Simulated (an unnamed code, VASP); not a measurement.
# HfZnCu (HfZnCu in the AlB2 type) in two plane-wave programs

Aim: how closely do two programs agree when they are given the same cell, functional and k mesh? The cell is generated by rule, not measured, and may not be a known phase. The cell is taken from a series of runs on this material, whose earlier steps may have relaxed, scaled, displaced or heated it; both programs get it as it stands.

Main program and level: unnamed code; plane waves, with VASP 6.6.1 beside it; PBEsol.

The structure was built from a prototype and need not be the compound's stable phase.

### 1. Starting point

Symmetry: P-6m2, No. 187, hexagonal system. Conventional cell: a = 4.271 Å, b = 4.271 Å, c = 2.901 Å, α = 90.00°, β = 90.00°, γ = 120.00°. Hf has 6 Zn at 2.86 Å and 6 Cu at 2.86 Å and 2 Hf at 2.90 Å nearest. Nearest to Zn lie 3 Cu at 2.47 Å and 6 Hf at 2.86 Å and 2 Zn at 2.90 Å. Nearest to Cu lie 3 Zn at 2.47 Å and 6 Hf at 2.86 Å and 2 Cu at 2.90 Å. Farther neighbours are not listed.

### 2. The unnamed code: relaxation of cell and atoms, PBEsol

The unnamed code runs on its PAW soft_1 files.

The relaxed volume is the usual yardstick between codes: in a stiff, nearly cubic crystal its relative difference is about their pressure difference at one cell divided by the bulk modulus.

input.yaml reads:

```yaml
crystal:
  lattice:
    - [4.2708601711, 3.2567e-06, 0.0]
    - [-2.135432906, 3.6986717759, 0.0]
    - [0.0, 0.0, 2.9011699511]
  atoms:
    - { symbol: Hf, position: [0.0, 0.0, 0.0] }
    - { symbol: Zn, position: [0.3333333333, 0.6666666667, 0.5] }
    - { symbol: Cu, position: [0.6666666667, 0.3333333333, 0.5] }
kpoints:
  mp_grid: { grid: [9, 9, 10] }
hamiltonian:
  xc: pbesol
  pseudopotentials: { kind: paw, paw: { folder: soft_1 }, xc_functional: pbe }
scf:
  occupations: { method: methfessel_paxton, width: 0.2 }
output:
  forces: true
  stress: true
  eigenvalues: true
relax:
  adjacent_minimum: "off"
  f_tol: 0.001
  max_steps: 60
  cell: { stress_tol: 0.01 }
```

Run with:

```sh
$ dft run input.yaml --threads 4 --pin off --max-ram 12288MiB --backend cpu --events-out ev --progress --plain --runs-dir out
```

Numbers of over 12 decimals in the logs are rounded to 6 here.

The log of the run:

```text
Engine: dft, aarch64-unknown-linux-gnu
Pseudopotentials: kind: paw
Pseudopotential: Hf, paw, valence charge 26, recommended cutoff 420 eV (normal), soft_1/Hf.paw
Pseudopotential: Zn, paw, valence charge 12, recommended cutoff 420 eV (normal), soft_1/Zn.paw
Pseudopotential: Cu, paw, valence charge 19, recommended cutoff 420 eV (normal), soft_1/Cu.paw
Functional definition: PBEsol
  exchange = pbesol_x
  correlation = pbesol_c
Crystal: 3 atoms, lattice volume = 45.828 Å³
Basis set: ecut = 420 eV, 891 PW (Γ), exchange–correlation on 60×60×40 points (8 copies of the dense FFT grid, shifted against one another)
Bands: 35, of which v1, the nominal top of the filled ones, is band 29 counted from 1 (28 counted from 0)
Symmetry: 12 space group operations
Space group: P-6m2 (ITA 187), of the structure as read, at distance tolerance 3.6e-5 Å
k-points: 72 of 810 (time reversal used)
Non-local potential: Hf, projectors of the file, l = 0: 3, l = 1: 2, l = 2: 2, l = 3: 3
Non-local potential: Zn, projectors of the file, l = 0: 2, l = 1: 2, l = 2: 3, l = 3: 1
Non-local potential: Cu, projectors of the file, l = 0: 3, l = 1: 2, l = 2: 3, l = 3: 1
PAW form: soft (Blöchl's): semilocal exchange-correlation on the pseudo side does not see the compensation charge
PAW frozen core: Hf, regenerated for the run's functional, and the local potential with it (the file was generated under x = pbe(κ = 0.804, μ = 0.219515), c = pbe(β = 0.066725))
PAW frozen core: Zn, regenerated for the run's functional, and the local potential with it (the file was generated under x = pbe(κ = 0.804, μ = 0.219515), c = pbe(β = 0.066725))
PAW frozen core: Cu, regenerated for the run's functional, and the local potential with it (the file was generated under x = pbe(κ = 0.804, μ = 0.219515), c = pbe(β = 0.066725))
PAW one-centre angular grid: Hf, 590 points (default); XC on 64 Gauss nodes
PAW one-centre angular grid: Zn, 590 points (default); XC on 64 Gauss nodes
PAW one-centre angular grid: Cu, 590 points (default); XC on 64 Gauss nodes
Initial density: superposition of atomic densities (chi_scale 0.1, normalization cell, long waves kept (reshape's long-wave potential 0.00 eV rms))
Initial wavefunctions: pseudopotential atomic-orbital guess
Functional: x = pbesol(κ = 0.804, μ = 0.123457), c = pbesol(β = 0.046)
SCF iter   1: F=—  HF=-25486.661584 eV  |F-HF|=—  |Δ(HF+E_count)|=         —  Δρ=9.34e-1  dr2=3.46e2  ethr=3.10e-3  ⟨swp⟩=5.2  Hψ=9914  notcnv=0
preconditioner: auto → Kerker (q_TF=auto, 2.829 Å⁻¹)  [metal: Δε(μ)=0.005 eV  Ē_g=14.969 eV  σ=0.200 eV  W_gap=0.02  n_scr=20 (ndim 8)  ℏωp=37.6 eV  f_vac=0.000  D(μ)=3.07/eV (n_scr^D=32)]
SCF iter   2: F=—  HF=-25473.888393 eV  |F-HF|=—  |Δ(HF+E_count)|=    1.28e1  S|Δr|=    0.00e0  Δρ=4.46e-1  dr2=8.65e1  ethr=3.10e-3  ⟨swp⟩=3.2  Hψ=5873  notcnv=0  defer=55
SCF iter   3: F=—  HF=-25469.747594 eV  |F-HF|=—  |Δ(HF+E_count)|=    4.14e0  S|Δr|=    0.00e0  Δρ=8.36e-2  dr2=4.80e0  ethr=3.10e-3  ⟨swp⟩=2.2  Hψ=4457  notcnv=0  defer=77
SCF iter   4: F=—  HF=-25469.347315 eV  |F-HF|=—  |Δ(HF+E_count)|=   4.00e-1  S|Δr|=    0.00e0  Δρ=5.67e-2  dr2=1.87e0  ethr=3.10e-3  ⟨swp⟩=2.0  Hψ=4426  notcnv=0  defer=99
SCF iter   5: F=—  HF=-25469.189247 eV  |F-HF|=—  |Δ(HF+E_count)|=   1.58e-1  S|Δr|=    0.00e0  Δρ=2.64e-2  dr2=5.32e-1  ethr=3.10e-3  ⟨swp⟩=2.0  Hψ=4399  notcnv=0  defer=100
SCF iter   6: F=—  HF=-25469.090438 eV  |F-HF|=—  |Δ(HF+E_count)|=   9.88e-2  S|Δr|=    0.00e0  Δρ=9.50e-3  dr2=6.39e-2  ethr=9.33e-4  ⟨swp⟩=2.3  Hψ=4062  notcnv=0  defer=98
SCF iter   7: F=—  HF=-25469.076139 eV  |F-HF|=—  |Δ(HF+E_count)|=   1.43e-2  S|Δr|=    0.00e0  Δρ=6.01e-3  dr2=1.67e-2  ethr=1.12e-4  ⟨swp⟩=2.0  Hψ=3660  notcnv=0  defer=98
SCF iter   8: F=—  HF=-25469.075378 eV  |F-HF|=—  |Δ(HF+E_count)|=   7.61e-4  S|Δr|=    0.00e0  Δρ=3.79e-3  dr2=3.44e-3  ethr=2.93e-5  ⟨swp⟩=2.1  Hψ=4082  notcnv=0  defer=98
SCF iter   9: F=—  HF=-25469.074446 eV  |F-HF|=—  |Δ(HF+E_count)|=   9.32e-4  S|Δr|=    0.00e0  Δρ=1.93e-3  dr2=1.94e-3  ethr=6.04e-6  ⟨swp⟩=2.0  Hψ=4092  notcnv=0  defer=98
SCF iter  10: F=—  HF=-25469.074182 eV  |F-HF|=—  |Δ(HF+E_count)|=   2.64e-4  S|Δr|=    0.00e0  Δρ=2.09e-4  dr2=1.14e-5  ethr=3.41e-6  ⟨swp⟩=2.0  Hψ=2923  notcnv=0  defer=98
SCF iter  11: F=—  HF=-25469.074180 eV  |F-HF|=—  |Δ(HF+E_count)|=   2.20e-6  S|Δr|=    0.00e0  Δρ=1.66e-4  dr2=1.07e-5  ethr=2.00e-8  ⟨swp⟩=2.2  Hψ=4521  notcnv=0  defer=98
SCF iter  12: F=—  HF=-25469.074178 eV  |F-HF|=—  |Δ(HF+E_count)|=   1.57e-6  S|Δr|=    0.00e0  Δρ=2.51e-5  dr2=3.06e-7  ethr=1.87e-8  ⟨swp⟩=2.0  Hψ=2865  notcnv=0  defer=98
SCF iter  13: F=-25469.074178 eV  HF=-25469.074178 eV  |F-HF|=3.13e-8  |Δ(HF+E_count)|=   9.42e-9  S|Δr|=    0.00e0  Δρ=7.68e-6  dr2=2.23e-8  ethr=1.75e-10  ⟨swp⟩=11.6  Hψ=12502  notcnv=0
SCF 1 converged in 13 iterations: F = -25469.074178 eV  dr2 = 2.23e-8
[...]
SCF iter   3: F=—  HF=-25469.074411 eV  |F-HF|=—  |Δ(HF+E_count)|=   2.29e-5  S|Δr|=    0.00e0  Δρ=2.41e-4  dr2=2.16e-5  ethr=1.77e-7  ⟨swp⟩=2.0  Hψ=3194  notcnv=0
SCF iter   4: F=—  HF=-25469.074407 eV  |F-HF|=—  |Δ(HF+E_count)|=   3.96e-6  S|Δr|=    0.00e0  Δρ=5.45e-5  dr2=1.60e-6  ethr=3.79e-8  ⟨swp⟩=2.2  Hψ=4447  notcnv=0
SCF iter   5: F=—  HF=-25469.074407 eV  |F-HF|=—  |Δ(HF+E_count)|=   2.94e-8  S|Δr|=    0.00e0  Δρ=3.43e-5  dr2=4.02e-7  ethr=2.81e-9  ⟨swp⟩=2.0  Hψ=4010  notcnv=0
SCF iter   6: F=-25469.074406 eV  HF=-25469.074406 eV  |F-HF|=1.60e-8  |Δ(HF+E_count)|=   3.40e-7  S|Δr|=    0.00e0  Δρ=1.01e-5  dr2=3.02e-8  ethr=1.60e-10  ⟨swp⟩=4.0  Hψ=11884  notcnv=0
SCF 3 converged in 6 iterations: F = -25469.074406 eV  dr2 = 3.02e-8
relax step   3: F+E_penalty+E_count = -25469.07440643 eV  Δ(F+E_penalty+E_count) = -1.302e-5 eV  max|allowed force component| = 1.218e-16 eV/Å  Δτ_max = 0.0000 Å  P = -0.174 GPa  Ω = 45.798 Å³  energy of the carried Pulay correction = +7.768e-6 eV  (6 SCF iters, dr2 threshold 9.15e-8 eV, accepted)
[...]
relax step   4: F+E_penalty+E_count = -25469.07449918 eV  Δ(F+E_penalty+E_count) = -9.275e-5 eV  max|allowed force component| = 6.630e-17 eV/Å  Δτ_max = 0.0000 Å  P = +0.006 GPa  Ω = 45.756 Å³  energy of the carried Pulay correction = +2.853e-5 eV  (6 SCF iters, dr2 threshold 1.52e-7 eV, accepted)
[...]
relax step   5: F+E_penalty+E_count = -25469.07447217 eV  Δ(F+E_penalty+E_count) = +2.701e-5 eV  max|allowed force component| = 9.406e-17 eV/Å  Δτ_max = 0.0000 Å  P = +0.006 GPa  Ω = 45.756 Å³  stress off target by 8.42e-3 GPa  SCF on the basis re-selected at this cell (its energy is not comparable with the rows above)  (9 SCF iters)
basis re-selected at this cell: Δ(F+E_penalty+E_count) = +2.701e-5 eV, ΔP = -0.000 GPa vs the last step (what re-selecting the basis moved, of the pressure what is left beyond the Pulay correction that the steps carried, after the strain that the cell walked since its last selection, with what the two solves' SCF thresholds leave and, on support functions, any second-order correction that the steps lacked; it is no m [...]
SCF converged after 9 iterations
Stability not checked: this state was not tested for a lower state beside it, because cold or Methfessel-Paxton smearing, or corrected tetrahedra, fill the levels in a way that the test cannot read (fill_not_monotonic; see scf.lower_state_search)
Free energy (F): -25469.074472 eV
Harris-Foulkes:  -25469.074472 eV  (|F-HF|=3.64e-12)
Internal energy: -25469.075804 eV  (E = F + TS)
E sigma→0 (E₀):  -25469.074805 eV
Entropy (-TS):   0.001332 eV (0.444 meV/atom)
Fermi energy:    16.652342 eV
--- Per-component energies (eV) ---
  E_band       = -301.261188
  E_kinetic    = 822.682485
  E_local      = -12620.410846  (includes V_loc(G=0)·N_el)
  E_nonlocal   = 1765.239477
  E_hartree    = 5668.522848
  E_xc         = -413.729700
  E_vxc        = -398.538792  (∫ρ·V_xc dr)
  E_paw        = -11206.574702  (= ΣΔE_a)
  E_vpaw       = -1207.280045  (= ΣTr[D̂ρ^β])
  E_aug_tail   = 0.000828  (compensation charges beyond the density's cutoff)
  E_ewald      = -9487.060808
  E_core_change = 2.254615  (= ΣΔE_core)
  E_smearing   = 0.001332  (= −TS)
  E_closure    = 0.000000  (closes the sum)
  Σ components = -25469.074472   (vs F -25469.074472, Δ=0.00e0)
--- Forces (eV/Å), atoms counted from 1 ---
  atom   1  Hf    -0.00000000     0.00000000     0.00000000
  atom   2  Zn    -0.00000000     0.00000000     0.00000000
  atom   3  Cu     0.00000000    -0.00000000     0.00000000
  max |Σ_I F_I| component: 5.09e-17 eV/Å
--- Stress (GPa, compression-positive) ---
        0.008420      -0.000000       0.000000
       -0.000000       0.008420       0.000000
        0.000000       0.000000       0.000323
  P = ⅓ Tr σ = 0.0057 GPa (0.057 kbar)
--- Band table (eV; the first three rows and the last of 72) ---
  k-point 0: bands = [... 25 lower, 13.7055, 15.1914, 15.1914, 15.5608, 19.8417, 21.2766, 21.2766, 21.6800, ... 2 higher]
  k-point 1: bands = [... 25 lower, 13.6104, 15.4562, 15.4562, 15.9128, 19.9413, 19.9545, 19.9545, 23.0880, ... 2 higher]
  k-point 2: bands = [... 25 lower, 13.4212, 16.1383, 16.1383, 16.7452, 18.6784, 18.6784, 20.2448, 21.6290, ... 2 higher]
  k-point 71: bands = [... 25 lower, 13.5542, 14.8120, 15.6837, 16.1455, 17.1684, 19.3856, 21.2828, 21.5261, ... 2 higher]
--- Relaxed structure (4 steps of the walk, 4 accepted, 1 SCFs on fresh bases) ---
  F+E_penalty+E_count = -25469.07447217 eV   max|allowed force component| = 9.406e-17 eV/Å   (the final SCF, on the basis selected at the relaxed cell)
  cell:  # Å, volume = 45.7557 Å³
    - [4.278336, 3.262438405493815e-6, 0.0]
    - [-2.139171, 3.705146, 0.0]
    - [0.0, 0.0, 2.886456]
  atoms:
    - { symbol: Hf, position: [0, 0, 0.0] }
    - { symbol: Zn, position: [0.333333, 0.666667, 0.5] }
    - { symbol: Cu, position: [0.666667, 0.333333, 0.5] }
```

The job ended after 17 s (4 threads of Arm Neoverse V2, shared host; peak memory 0.51 GiB).

In the SCF lines HF is the Harris–Foulkes energy and dr2 the Hartree energy of the density residual, in eV; the loop may stop once dr2 is under the threshold and the program's other checks hold. Hψ counts applications of the Hamiltonian.

(Continued in part 2 of 2.)

[Lines on the potential files, build, host, timing and source positions are cut from VASP's logs without a mark.]

[Logs are printed without paths, hosts, clocks, repeated set-up lines and the standing remarks that a program may print on its own settings, such as how far it seeks lower states.]

[Hosts, paths, dates, database ids (printed as entryN), source tags and the programs' standing remarks are cut or masked in the printed files.]

[VASP runs that did not converge can be left out without a line of their own.]
